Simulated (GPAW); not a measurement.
# Screening of a field by Ta2CCl2 MXene monolayer, part 2 of 2

How does Ta2CCl2 MXene monolayer screen a perpendicular field?

GPAW 26.7.0; GPAW, PAW setups; layer in a repeated cell with vacuum, relaxation of atoms and in-plane cell (the session's first sound run).

So far. Step 8 (Field on): The dipole is now 0.0383 e Å, against 8.1e-4 in the run without a field.

## (9) Field on

Level of this step: GPAW, PAW setups; slab in vacuum (GPAW).

run.py reads:

```python
import json
import numpy as np
from ase import Atoms
from gpaw import GPAW, PW
from gpaw.external import ConstantElectricField

slab = Atoms(
    ['Cl', 'Ta', 'C', 'Ta', 'Cl'],
    positions=[
        [0.00000, 1.91648, 8.00000],
        [1.65972, 0.95824, 9.81237],
        [0.00000, 0.00000, 10.88157],
        [0.00000, 1.91648, 11.95078],
        [1.65972, 0.95824, 13.76315]],
    cell=[[3.31943, 0.0, 0.0], [-1.65972, 2.87471, 0.0], [0.0, 0.0, 21.7631]],
    pbc=[True, True, False])

slab.calc = GPAW(mode=PW(500), xc='PBE', kpts={'size': (12, 12, 1), 'gamma': True},
                 occupations={'name': 'fermi-dirac', 'width': 0.05}, nbands='160%',
                 convergence={'density': 1e-05}, maxiter=200,
                 poissonsolver={'dipolelayer': 'xy'},
                 external=ConstantElectricField(0.2, [0, 0, 1]),
                 symmetry={'tolerance': 1e-3}, txt='slab.txt')
result = {}
energy = slab.get_potential_energy()
fermi = slab.calc.get_fermi_level()
v = slab.calc.get_electrostatic_potential().mean((0, 1)) - fermi
n = slab.calc.get_pseudo_density().mean((0, 1))
L = slab.cell[2, 2]
z = np.arange(len(v)) * L / len(v)
low, high = slab.positions[:, 2].min(), slab.positions[:, 2].max()
below, above = np.interp([low - 5.8, high + 5.8], z, v)
slopes = [np.interp(x, z, np.gradient(v, z)) for x in (low - 5.8, high + 5.8)]
eps = np.array([[slab.calc.get_eigenvalues(k, s) for k in range(len(slab.calc.get_ibz_k_points()))]
                for s in range(slab.calc.get_number_of_spins())]) - fermi
top, bottom = eps[eps < 0].max(), eps[eps > 0].min()
dipole = slab.get_dipole_moment()[2]
print(f'energy {energy:.4f} eV, Fermi level {fermi:.4f} eV, dipole {dipole:.5f} e A')
print(f'potential 5.8 A off the faces, from the Fermi level: lower {below:.4f} eV, upper {above:.4f} eV')
print(f'slope of the potential there: lower {slopes[0]:.5f}, upper {slopes[1]:.5f} eV/A')
print(f'nearest levels on the mesh: {top:.4f} and {bottom:.4f} eV')
print('magnetic moment', round(slab.get_magnetic_moment(), 3))
result.update(energy=energy, fermi=fermi, dipole=dipole, below=below, above=above, slopes=slopes, edges=[top, bottom],
              z=z.tolist(), v=v.tolist(), n=n.tolist(), positions=slab.positions.tolist(),
              forces=slab.get_forces(apply_constraint=False).tolist(), moments=slab.get_magnetic_moments().tolist())
json.dump(result, open('result.json', 'w'))
```

Started as:

```
$ OMP_NUM_THREADS=1 OPENBLAS_NUM_THREADS=1 python run.py
```

The program printed:

```text
energy -37.1165 eV, Fermi level 1.7623 eV, dipole 0.07654 e A
potential 5.8 A off the faces, from the Fermi level: lower 4.3838 eV, upper 2.9324 eV
slope of the potential there: lower 0.00029, upper 0.00038 eV/A
nearest levels on the mesh: -0.2306 and 0.0480 eV
magnetic moment 0.0
```

Run time: 4.3 min. Hardware: 1 thread of Intel Xeon Platinum 8488C (Sapphire Rapids), shared host; peak memory 0.58 GiB.

Table of electrostatic potential energy of an electron (without an applied field's), less the Fermi level, planar mean by z:

```csv
z (Å),"electrostatic potential energy of an electron (without an applied field's), less the Fermi level, planar mean (eV)"
0.0,3.66
0.5,4.38
1.0,4.38
1.5,4.38
2.0,4.38
2.5,4.38
3.0,4.38
3.5,4.38
4.0,4.38
4.5,4.38
5.0,4.38
5.5,4.37
6.0,4.32
6.5,4.08
7.0,2.76
7.5,-4.04
8.0,-17.9
8.5,-6.56
9.0,-5.84
9.5,-17.1
10.0,-20.1
10.5,-11.8
11.0,-13.3
11.5,-15.0
12.0,-22.0
12.5,-11.6
13.0,-5.02
13.5,-13.8
14.0,-13.8
14.5,-0.828
15.0,2.26
15.5,2.81
16.0,2.91
16.5,2.93
17.0,2.93
17.5,2.93
18.0,2.93
18.5,2.93
19.0,2.93
19.5,2.93
20.0,2.93
20.5,2.93
21.0,2.93
21.5,3.14
```

The dipole is now 0.0765 e Å, against 8.1e-4 in the run without a field.

## (10) In a field

Edit run.py of step 9 so:

```diff
@@ -21,3 +21,3 @@
                  poissonsolver={'dipolelayer': 'xy'},
-                 external=ConstantElectricField(0.2, [0, 0, 1]),
+                 external=ConstantElectricField(0.3, [0, 0, 1]),
                  symmetry={'tolerance': 1e-3}, txt='slab.txt')
```

The program printed:

```text
energy -37.1261 eV, Fermi level 1.7597 eV, dipole 0.11486 e A
potential 5.8 A off the faces, from the Fermi level: lower 4.7511 eV, upper 2.5731 eV
slope of the potential there: lower 0.00044, upper 0.00055 eV/A
nearest levels on the mesh: -0.2305 and 0.0483 eV
magnetic moment 0.0
```

Wall time 4.3 min (1 thread); peak memory 0.59 GiB.

The electrostatic potential energy of an electron (without an applied field's), less the Fermi level, planar mean oscillates, so the rows of the table below give means over windows of 1 Å about each position, cut where the curve ends. Its maxima inside the range that stand out by 2 % of the span (Å: eV): 0.9: 4.75, 8.8: -4.01, 10.5: -11.6, 11.2: -11.8, 13.0: -5.18. Its minima: 8.0: -17.7, 9.8: -21.6, 10.9: -14.0, 12.0: -22.3, 13.8: -19.3.

Table of electrostatic potential energy of an electron (without an applied field's), less the Fermi level, planar mean by z; means over each step:

```csv
z (Å),"electrostatic potential energy of an electron (without an applied field's), less the Fermi level, planar mean (eV)"
0,4.34
1,4.75
2,4.75
3,4.75
4,4.75
5,4.75
6,4.65
7,2.22
8,-12.1
9,-7.75
10,-17.8
11,-12.8
12,-18.7
13,-7.83
14,-11.9
15,1.52
16,2.54
17,2.57
18,2.57
19,2.57
20,2.57
21,2.60
```

The dipole is now 0.115 e Å, against 8.1e-4 in the run without a field.

## (11) The series

The members are put on one axis.

This step: induced dipole against applied field (GPAW 26.7.0).

Dipole along the normal against field:

```csv
field (V/Å),dipole along the normal (e·Å)
-0.200,-0.0765
-0.100,-0.0383
-0.050,-0.0191
0.000,8.1e-4
0.050,0.0191
0.100,0.0383
0.200,0.0765
0.300,0.115
```

## (12) Results

```json
{
 "work function, upper and lower face": "3.647 and 3.663 eV",
 "dipole along the normal": "8.1e-4 e Å",
 "induced dipole per field": "0.383 e Å per V/Å",
 "out-of-plane polarisability per area, α/(ε0 A)": "7.26 Å"
}
```

**Reading.** The field induces 0.383 e Å per V/Å, a polarisable thickness α/(ε0 A) of 7.26 Å beside 5.76 Å between the outermost nuclei. A perfect conductor would give the distance between its two image planes; a dielectric of thickness t gives t(1 - 1/ε). The induced dipole is linear in the field over this range. The small printed dipole stands for a step of -15 meV from the lower to the upper face, and the probes find -15 meV; values this small are near the numerical noise of both. The layer's cell and atoms come from the relaxation; spin-orbit coupling and temperature are left out.

[Logs are printed without paths, hosts, clocks, repeated set-up lines and the standing remarks that a program may print on its own settings, such as how far it seeks lower states.]

[Hosts, paths, dates, database ids (printed as entryN), source tags and the programs' standing remarks are cut or masked in the printed files.]
